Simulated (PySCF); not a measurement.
Gas-phase reaction: TiCl4.H2O + O = TiOCl2 + H2O + 2 Cl

Energies from PySCF, thermal terms from the rigid-rotor harmonic-oscillator model, ideal gas at 1 bar. S°(298 K) at PBE0/def2-TZVP differs from the NASA 1993 table for TiOCl2 (+10 J/mol/K); whether the harmonic model or the table's entry is off was not settled. † marks an energy on the PBE0/def2-TZVP geometry and frequencies; other levels use their own. MP2 freezes the core. Open shells (unrestricted): O (multiplicity 3, electronic degeneracy 9), Cl (multiplicity 2, electronic degeneracy 6); the rest are closed-shell singlets. Spin-orbit splitting is ignored; it lowers the true energy and changes the entropy of O, Cl. B3LYP is the form with VWN-RPA correlation. Adducts (TiCl4.H2O) have no counterpoise correction, and HF, PBE, BLYP, B3LYP and PBE0 lack dispersion. TiCl4.H2O: computed as isolated molecules; such fragments, hydroxides, amides, oligomers or adducts are transient or little studied in the gas. MP2 isn't extrapolated to the basis-set limit; its ΔH°(298 K) is 133.2 kJ in def2-SVP and 142.7 kJ in def2-TZVPP. The harmonic model lacks anharmonicity and excited electronic states, which grow with temperature; levels with a mode under 35 cm⁻¹ are left out. Soft modes under 120 cm⁻¹ make the harmonic entropy rough for TiCl4.H2O, TiOCl2.

ΔH° and ΔS° at 298 K: B3LYP/def2-TZVP† 175 kJ, 268 J/K; HF/def2-TZVP† 256 kJ, 268 J/K; M06-2X/def2-TZVP† 233 kJ, 268 J/K; MP2/def2-TZVPP† 143 kJ, 268 J/K; PBE0/def2-TZVP 211 kJ, 268 J/K; LDA/def2-TZVP† 248 kJ, 268 J/K.

### Question
With the heat capacities included, give log10 K (1 bar) at 500, 600, 1200, 1600, 1800 K from B3LYP/def2-TZVP†, HF/def2-TZVP†, M06-2X/def2-TZVP†, MP2/def2-TZVPP†, PBE0/def2-TZVP, LDA/def2-TZVP†.

### Answer
```
T (K)  B3LYP/def2-TZVP†  HF/def2-TZVP†  M06-2X/def2-TZVP†  MP2/def2-TZVPP†  PBE0/def2-TZVP  LDA/def2-TZVP†
-----  ----------------  -------------  -----------------  ---------------  --------------  --------------
500                -4.4          -12.8              -10.5             -1.0            -8.1           -11.9
600                -1.4           -8.5               -6.5              1.4            -4.5            -7.7
1200                5.8            2.2                3.2              7.2             4.2             2.6
1600                7.4            4.8                5.5              8.5             6.3             5.1
1800                8.0            5.6                6.3              8.9             6.9             5.9
```
